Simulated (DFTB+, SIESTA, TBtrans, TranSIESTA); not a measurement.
# Green-function transport: phenylene between two Al chains (relaxed at zero bias, lead layers held)

Aim: how much does the transmission of phenylene between two Al chains (relaxed at zero bias, lead layers held) hang on the level of theory, and what does each level cost? The current runs along the third cell vector; the first and last atoms are layers of the leads.

Main program and level: SIESTA 5.4.2, TranSIESTA 5.4.2, TBtrans 5.4.2, DFTB+ 25.1 and DFTB+ 25.1, with a numpy script; PBE, numerical atomic orbitals (DZP), PseudoDojo norm-conserving files converted to PSML; other levels are named step by step, in the first sound run; inputs show where later runs differ.

## (1) Starting point

The cell holds 22 atoms: 12 Al, 6 C and 4 H. Cell: a = 10.798 Å, b = 9.000 Å, c = 33.010 Å, α = 90.0°, β = 90.0°, γ = 90.0°. Regions: left electrode layer, 4 atoms (4 Al); scattering region, 14 atoms (4 Al, 6 C and 4 H); right electrode layer, 4 atoms (4 Al). Vacuum lies along a and b. The structure's axis is c.

## (2) Relaxing the channel

The cell was put together by a script, and a conductance hangs on how the channel binds, so the channel relaxes first, in a cell of fixed length. The input lists the atoms that are held; the electrode layers are among them, since they must match the electrode run.

Contents of RELAX.fdf:

```
SystemLabel RELAX
NumberOfAtoms 22
NumberOfSpecies 3
%block ChemicalSpeciesLabel
  1 13 Al
  2 6 C
  3 1 H
%endblock ChemicalSpeciesLabel
LatticeConstant 1.0 Ang
%block LatticeVectors
  10.798181 0.000000 0.000000
  0.000000 9.000000 0.000000
  0.000000 0.000000 33.009652
%endblock LatticeVectors
AtomicCoordinatesFormat Ang
%block AtomicCoordinatesAndAtomicSpecies
  5.399090 4.500000 1.200000 1
  5.399090 4.500000 3.600000 1
  5.399090 4.500000 6.000000 1
  5.399090 4.500000 8.400000 1
  5.399090 4.500000 10.800000 1
  5.399090 4.500000 13.200000 1
  5.399091 4.500000 15.110000 2
  7.548181 4.500000 15.264048 3
  3.250000 4.500000 15.264048 3
  6.607045 4.500000 15.807413 2
  4.191136 4.500000 15.807413 2
  6.607045 4.500000 17.202239 2
  4.191136 4.500000 17.202239 2
  7.548181 4.500000 17.745604 3
  3.250000 4.500000 17.745604 3
  5.399091 4.500000 17.899652 2
  5.399090 4.500000 19.809652 1
  5.399090 4.500000 22.209652 1
  5.399090 4.500000 24.609652 1
  5.399090 4.500000 27.009652 1
  5.399090 4.500000 29.409652 1
  5.399090 4.500000 31.809652 1
%endblock AtomicCoordinatesAndAtomicSpecies
XC.Functional GGA
XC.Authors PBE
PAO.BasisSize DZP
PAO.EnergyShift 0.01 Ry
PAO.SplitNorm 0.15
Mesh.Cutoff 250 Ry
ElectronicTemperature 800 K
Spin non-polarized
MaxSCFIterations 100
SCF.MustConverge false
SCF.DM.Tolerance 0.0002
SCF.H.Tolerance 0.002 eV
SCF.Mixer.Method Pulay
SCF.Mixer.Weight 0.1
SCF.Mixer.History 10
WriteMullikenPop 1
%block kgrid.MonkhorstPack
  1 0 0 0.0
  0 1 0 0.0
  0 0 3 0.0
%endblock kgrid.MonkhorstPack
MD.TypeOfRun Broyden
MD.Steps 40
MD.MaxForceTol 0.05 eV/Ang
MD.MaxDispl 0.15 Ang
Geometry.Must.Converge false
WriteForces true
WriteMDXmol true
%block Geometry.Constraints
  atom [1 -- 4]
  atom [19 -- 22]
%endblock Geometry.Constraints
```

Launch:

```bash
$ OMP_NUM_THREADS=1 mpirun -n 2 siesta RELAX.fdf > relax.out
```

Output:

```text
[set-up: chosen lines alone; mixer, timer, moment and ruler lines and repeats of a warning are left out throughout]
                           *  WELCOME TO SIESTA  *
reinit: Reading from file RELAX.fdf
reinit: System Label: RELAX
%block PAO.Basis                 # Define Basis set
# WARNING: This information might be incomplete!
Al                    2                    # Species label, number of l-shells
 n=3   0   2                         # n, l, Nzeta
   6.130      4.449
   1.000      1.000
 n=3   1   2 P   1                   # n, l, Nzeta, Polarization, NzetaPol
   7.969      5.883
   1.000      1.000
C                     2                    # Species label, number of l-shells
 n=2   0   2                         # n, l, Nzeta
   4.484      3.048
   1.000      1.000
 n=2   1   2 P   1                   # n, l, Nzeta, Polarization, NzetaPol
   5.436      3.692
   1.000      1.000
H                     1                    # Species label, number of l-shells
 n=1   0   2 P   1                   # n, l, Nzeta, Polarization, NzetaPol
   5.233      3.529
   1.000      1.000
%endblock PAO.Basis
siesta: System type = chain
initatomlists: Number of atoms, orbitals, and projectors:     22   254   284
redata: Spin configuration                          = none
redata: Mesh Cutoff                                 =   250.0000 Ry
redata: Max. number of SCF Iter                     =      100
Total number of electrons:    64.000000
siesta: k-grid: Number of k-points = 2
  [ 1 -- 4 ]
  [ 19 -- 22 ]
                        Begin Broyden opt. move =      0
Attempting to read DM from file... Failed...
InitMesh: MESH = 108 x 90 x 320 = 3110400
InitMesh: Mesh cutoff (required, used) =   250.000   259.729 Ry
[...]
iscf     Eharris(eV)        E_KS(eV)     FreeEng(eV)     dDmax    Ef(eV) dHmax(eV)
   scf:    1    -1748.722074    -1763.879009    -1764.163018  1.919637 -3.940127 12.722893
   scf:    2    -1773.245635    -1771.369053    -1771.617324  0.108020 -3.928114  2.843148
   scf:    3    -1761.632173    -1769.683142    -1769.962599  0.093802 -3.876194  7.274576
   scf:    4    -1773.297458    -1773.250673    -1773.549607  0.052578 -3.869363  2.661222
   scf:    5    -1773.838062    -1773.662672    -1773.967149  0.029968 -3.827735  2.000507
   scf:    6    -1774.057393    -1773.926931    -1774.220670  0.021157 -3.789647  0.591257
   scf:    7    -1773.967095    -1773.960503    -1774.250357  0.010078 -3.763073  0.488114
   scf:    8    -1773.899179    -1773.964272    -1774.257193  0.019547 -3.731450  0.498265
   scf:    9    -1773.912005    -1773.979908    -1774.271981  0.011950 -3.734228  0.315634
   scf:   10    -1774.000509    -1773.994613    -1774.287277  0.005289 -3.736775  0.124847
   scf:   11    -1773.989472    -1773.994474    -1774.286667  0.002376 -3.743854  0.156685
   scf:   12    -1773.993874    -1773.995117    -1774.288430  0.001791 -3.742128  0.018766
[... 86 or more further cycles, with the geometry moves between them ...]
   scf:    1    -1773.884384    -1774.107260    -1774.396322  0.008721 -3.772557  0.834919
   scf:    2    -1561.329817    -1704.105685    -1704.440197  0.297564 -3.563760 25.236951
   scf:    3    -1778.300741    -1774.178085    -1774.465158  0.285118 -3.772986  0.313398
   scf:    4    -1774.200581    -1774.193120    -1774.481165  0.002640 -3.772599  0.106078
   scf:    5    -1774.194957    -1774.194153    -1774.482366  0.000469 -3.772461  0.073249
   scf:    6    -1774.194430    -1774.194758    -1774.483389  0.001096 -3.771852  0.008367
   scf:    7    -1774.194482    -1774.194647    -1774.483357  0.000333 -3.771644  0.019012
   scf:    8    -1774.194243    -1774.194471    -1774.483233  0.000340 -3.771227  0.028826
   scf:    9    -1774.194899    -1774.194732    -1774.483391  0.000360 -3.771316  0.008015
   scf:   10    -1774.194842    -1774.194796    -1774.483399  0.000171 -3.771356  0.002920
   scf:   11    -1774.194818    -1774.194809    -1774.483400  0.000082 -3.771328  0.002260
   scf:   12    -1774.194775    -1774.194792    -1774.483401  0.000034 -3.771353  0.000269
SCF Convergence by DM+H criterion
max |DM_out - DM_in|         :     0.0000336889
max |H_out - H_in|      (eV) :     0.0002693752
SCF cycle converged after 12 iterations
[...]
siesta: E_KS(eV) =            -1774.1948
[...]
Max    0.032197    constrained
[...]
outcoor: Relaxed atomic coordinates (Ang):
[...]
siesta: Final energy (eV):
siesta:  Band Struct. =    -593.733532
siesta:       Kinetic =     959.732836
siesta:       Hartree =    3118.472313
siesta:         Edftu =       0.000000
siesta:       Eso     =       0.000000
siesta:    Ext. field =       0.000000
siesta:         Exch. =    -635.348350
siesta:         Corr. =     -70.360323
siesta:     Bulk bias =       0.000000
siesta:   Exch.-corr. =    -705.708673
siesta:  Ion-electron =   -7053.888444
siesta:       Ion-ion =    1907.197175
siesta:       Ekinion =       0.000000
siesta: D3 dispersion =       0.000000
siesta:         Total =   -1774.194792
siesta:         Fermi =      -3.771353
siesta: Atomic forces (eV/Ang):
siesta:      1   -0.000000    0.000000   -0.006073
siesta:      2   -0.000000   -0.000000   -0.050813
siesta:      3    0.000000    0.000000    0.042826
siesta:      4   -0.000000   -0.000000    0.038843
siesta:      5    0.000000   -0.000000   -0.021453
siesta:      6    0.000002   -0.000000   -0.006134
siesta:      7   -0.000054    0.000000   -0.006013
siesta:      8    0.032005   -0.000000    0.004021
siesta:      9   -0.032129   -0.000000    0.003934
siesta:     10    0.007979    0.000000   -0.006825
siesta:     11   -0.007808    0.000000   -0.006483
siesta:     12    0.007905   -0.000000    0.006815
siesta:     13   -0.007639    0.000000    0.006497
siesta:     14    0.032054    0.000000   -0.004000
siesta:     15   -0.032197   -0.000000   -0.003905
siesta:     16   -0.000116   -0.000000    0.005933
siesta:     17    0.000003    0.000000    0.006143
siesta:     18    0.000000    0.000000    0.021451
siesta:     19   -0.000001   -0.000000   -0.038840
siesta:     20    0.000000    0.000000   -0.042825
siesta:     21   -0.000000   -0.000000    0.050817
siesta:     22   -0.000000   -0.000000    0.006083
siesta: ----------------------------------------
siesta:    Tot    0.000003   -0.000000    0.000002
[...]
WARNING: BASIS_ENTHALPY and BASIS_HARRIS_ENTHALPY files are deprecated. They will be removed in future releases.
[...]
Mulliken Atomic Populations:
Atom #   charge [q] valence [e]  Species
     1    -0.003558    3.003558  Al
     2     0.000612    2.999388  Al
     3     0.008032    2.991968  Al
     4    -0.022646    3.022646  Al
     5    -0.098936    3.098936  Al
     6    -0.045632    3.045632  Al
     7     0.087049    3.912951  C
     8    -0.208779    1.208779  H
     9    -0.208780    1.208780  H
    10     0.246321    3.753679  C
    11     0.246321    3.753679  C
    12     0.246321    3.753679  C
    13     0.246322    3.753678  C
    14    -0.208779    1.208779  H
    15    -0.208780    1.208780  H
    16     0.087049    3.912951  C
    17    -0.045634    3.045634  Al
    18    -0.098937    3.098937  Al
    19    -0.022646    3.022646  Al
    20     0.008032    2.991968  Al
    21     0.000611    2.999389  Al
    22    -0.003559    3.003559  Al
--------------------
 Total     0.000000
[...]
Job completed
Job completed
```

Run time: 8 min. Hardware: 2 MPI ranks of Intel Xeon Platinum 8259CL at 2.50GHz (Skylake/Cascade Lake), shared host; peak memory 0.95 GiB.

Relaxation path:

| step | energy less that of the first step (eV) |
| --- | --- |
| 1 | 0.0000 |
| 2 | -0.0883 |
| 3 | -0.1397 |
| 4 | -0.1759 |
| 5 | -0.1881 |
| 6 | -0.1950 |
| 7 | -0.1978 |

The atoms that moved most (Å):

| atom | dx | dy | dz | length |
| --- | --- | --- | --- | --- |
| Al6 | 0.000 | 0.000 | -0.059 | 0.059 |
| Al17 | 0.000 | 0.000 | 0.059 | 0.059 |
| H8 | 0.048 | 0.000 | 0.000 | 0.048 |
| H14 | 0.048 | 0.000 | 0.000 | 0.048 |
| H9 | -0.048 | 0.000 | 0.000 | 0.048 |
| H15 | -0.048 | 0.000 | 0.000 | 0.048 |
| C16 | 0.000 | 0.000 | 0.043 | 0.043 |
| C7 | 0.000 | 0.000 | -0.043 | 0.043 |

The relaxed structure:

```xyz
22
Lattice="10.7982 0.0000 0.0000 0.0000 9.0000 0.0000 0.0000 0.0000 33.0097" Properties=species:S:1:pos:R:3
Al    5.3991    4.5000    1.2000
Al    5.3991    4.5000    3.6000
Al    5.3991    4.5000    6.0000
Al    5.3991    4.5000    8.4000
Al    5.3991    4.5000   10.7670
Al    5.3991    4.5000   13.1412
C     5.3991    4.5000   15.0675
H     7.5964    4.5000   15.2638
H     3.2018    4.5000   15.2638
C     6.6240    4.5000   15.8021
C     4.1742    4.5000   15.8021
C     6.6240    4.5000   17.2076
C     4.1742    4.5000   17.2076
H     7.5964    4.5000   17.7459
H     3.2018    4.5000   17.7459
C     5.3991    4.5000   17.9422
Al    5.3991    4.5000   19.8685
Al    5.3991    4.5000   22.2427
Al    5.3991    4.5000   24.6097
Al    5.3991    4.5000   27.0097
Al    5.3991    4.5000   29.4097
Al    5.3991    4.5000   31.8097
```

This step gave:

- free energy: -1774.4834 eV
- Fermi energy: -3.771 eV
- orbitals: 254
- largest force component on a free atom: 0.03220 eV/Å
- geometry steps: 8

The path lists 7 of the run's 8 geometries; the energy of the last one is missing from the table. From the first geometry to the last the energy changes by -0.199 eV.

## (3) The electrode

This step: PBE, numerical atomic orbitals (DZP), PseudoDojo norm-conserving files converted to PSML; periodic bulk run (SIESTA 5.4.2).

System of this step: principal layer of the lead. The cell holds 4 atoms: 4 Al. Its edges and angles: a = 10.798 Å, b = 9.000 Å, c = 9.600 Å, α = 90.0°, β = 90.0°, γ = 90.0°. Vacuum lies along a and b. The structure's axis is c.

The half-infinite leads enter through self-energies, which come from the Hamiltonian of one bulk principal layer. This run also gives the lead's Fermi level, to which the junction is matched.

Contents of ELEC.fdf:

```
SystemLabel ELEC
NumberOfAtoms 4
NumberOfSpecies 3
%block ChemicalSpeciesLabel
  1 13 Al
  2 6 C
  3 1 H
%endblock ChemicalSpeciesLabel
LatticeConstant 1.0 Ang
%block LatticeVectors
  10.798181 0.000000 0.000000
  0.000000 9.000000 0.000000
  0.000000 0.000000 9.600000
%endblock LatticeVectors
AtomicCoordinatesFormat Ang
%block AtomicCoordinatesAndAtomicSpecies
  5.399090 4.500000 1.200000 1
  5.399090 4.500000 3.600000 1
  5.399090 4.500000 6.000000 1
  5.399090 4.500000 8.400000 1
%endblock AtomicCoordinatesAndAtomicSpecies
XC.Functional GGA
XC.Authors PBE
PAO.BasisSize DZP
PAO.EnergyShift 0.01 Ry
PAO.SplitNorm 0.15
Mesh.Cutoff 250 Ry
ElectronicTemperature 300 K
Spin non-polarized
MaxSCFIterations 200
SCF.MustConverge true
SCF.DM.Tolerance 0.0001
SCF.H.Tolerance 0.001 eV
SCF.Mixer.Method Pulay
SCF.Mixer.Weight 0.1
SCF.Mixer.History 10
WriteMullikenPop 1
%block kgrid.MonkhorstPack
  1 0 0 0.0
  0 1 0 0.0
  0 0 32 0.0
%endblock kgrid.MonkhorstPack
Diag.ParallelOverK true
TS.HS.Save true
TS.DE.Save true
```

Launch:

```bash
$ OMP_NUM_THREADS=1 mpirun -n 2 siesta ELEC.fdf > dzp.lead.out
```

Output:

```text
[set-up: chosen lines alone; mixer, timer, moment and ruler lines and repeats of a warning are left out throughout]
                           *  WELCOME TO SIESTA  *
reinit: Reading from file ELEC.fdf
reinit: System Label: ELEC
%block PAO.Basis                 # Define Basis set
# WARNING: This information might be incomplete!
Al                    2                    # Species label, number of l-shells
 n=3   0   2                         # n, l, Nzeta
   6.130      4.449
   1.000      1.000
 n=3   1   2 P   1                   # n, l, Nzeta, Polarization, NzetaPol
   7.969      5.883
   1.000      1.000
C                     2                    # Species label, number of l-shells
 n=2   0   2                         # n, l, Nzeta
   4.484      3.048
   1.000      1.000
 n=2   1   2 P   1                   # n, l, Nzeta, Polarization, NzetaPol
   5.436      3.692
   1.000      1.000
H                     1                    # Species label, number of l-shells
 n=1   0   2 P   1                   # n, l, Nzeta, Polarization, NzetaPol
   5.233      3.529
   1.000      1.000
%endblock PAO.Basis
siesta: System type = chain
initatomlists: Number of atoms, orbitals, and projectors:      4    52    72
redata: Spin configuration                          = none
redata: Mesh Cutoff                                 =   250.0000 Ry
redata: Max. number of SCF Iter                     =      200
Total number of electrons:    12.000000
siesta: k-grid: Number of k-points = 17
Attempting to read DM from file... Failed...
InitMesh: MESH = 108 x 90 x 96 = 933120
InitMesh: Mesh cutoff (required, used) =   250.000   276.377 Ry
[...]
iscf     Eharris(eV)        E_KS(eV)     FreeEng(eV)     dDmax    Ef(eV) dHmax(eV)
   scf:    1     -243.498079     -243.576317     -243.588097  1.621059 -3.955039  0.452607
   scf:    2     -243.589291     -243.582866     -243.594642  0.003468 -3.940982  0.383275
   scf:    3     -243.617355     -243.601886     -243.613644  0.018670 -3.871355  0.027927
   scf:    4     -243.603080     -243.602529     -243.614286  0.003390 -3.913613  0.012697
   scf:    5     -243.602541     -243.602536     -243.614292  0.000439 -3.907957  0.000740
   scf:    6     -243.602536     -243.602536     -243.614292  0.000076 -3.907434  0.000007
SCF Convergence by DM+H criterion
max |DM_out - DM_in|         :     0.0000756664
max |H_out - H_in|      (eV) :     0.0000068939
SCF cycle converged after 6 iterations
[...]
siesta: E_KS(eV) =             -243.6025
[...]
Max    0.000004    constrained
[...]
siesta: Final energy (eV):
siesta:  Band Struct. =     -82.997978
siesta:       Kinetic =      80.159654
siesta:       Hartree =     166.726022
siesta:         Edftu =       0.000000
siesta:       Eso     =       0.000000
siesta:    Ext. field =       0.000000
siesta:         Exch. =     -94.309389
siesta:         Corr. =     -12.660228
siesta:     Bulk bias =       0.000000
siesta:   Exch.-corr. =    -106.969617
siesta:  Ion-electron =    -393.651287
siesta:       Ion-ion =      10.132693
siesta:       Ekinion =       0.000000
siesta: D3 dispersion =       0.000000
siesta:         Total =    -243.602536
siesta:         Fermi =      -3.907434
[...]
WARNING: BASIS_ENTHALPY and BASIS_HARRIS_ENTHALPY files are deprecated. They will be removed in future releases.
[...]
Mulliken Atomic Populations:
Atom #   charge [q] valence [e]  Species
     1     0.000000    3.000000  Al
     2     0.000000    3.000000  Al
     3    -0.000000    3.000000  Al
     4    -0.000000    3.000000  Al
--------------------
 Total    -0.000000
[...]
Job completed
Job completed
```

Wall time 14 s (2 MPI ranks); peak memory 0.5 GiB.

This step gave:

| Quantity | Value |
| --- | --- |
| free energy | -243.6143 eV |
| Fermi energy | -3.907 eV |
| orbitals | 52 |
| largest coupling past the next principal layer | 0 eV |

SIESTA lists orbital radii in bohr. The longest on the lead's atoms, 7.97 bohr, is 4.22 Å, so two such orbitals overlap up to 8.43 Å; the nearest atoms of layers two apart are 12.00 Å apart. The projectors of the pseudopotentials let the Hamiltonian reach a little farther than the overlap.

The open system couples each principal layer to its neighbours alone. The stored Hamiltonian has no element past the next layer.

[end of part 1 of 4]

[Logs are printed without paths, hosts, clocks, repeated set-up lines and the standing remarks that a program may print on its own settings, such as how far it seeks lower states.]

[Hosts, paths, dates, database ids (printed as entryN), source tags and the programs' standing remarks are cut or masked in the printed files.]

[The hand estimate by Mott's formula is printed only where it lies within 25 % of the full integral.]
